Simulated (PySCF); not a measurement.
A structure optimised at B3LYP-D3(BJ)/def2-SVP, used in a PySCF frequency run:

```xyz
9

F      1.9990    -0.2662     0.3654
B      0.7274    -0.3159     0.0358
O     -0.0651    -1.4200     0.0551
C     -1.2355    -0.6164    -0.3197
C     -0.4144     0.6818    -0.4755
F     -0.7990     1.7213     0.3443
H     -1.7044    -1.0240    -1.2279
H     -1.9600    -0.5693     0.5068
H     -0.3526     1.0442    -1.5149
```
Charge 0, spin multiplicity 1.

Task: Write its SMILES and formula.

Result: FB1OC[C@H]1F, C₂H₃BF₂O

Task: What are its rotational constants (standard atomic weights)?

Result: 5.3894, 3.3201, 2.2135 GHz
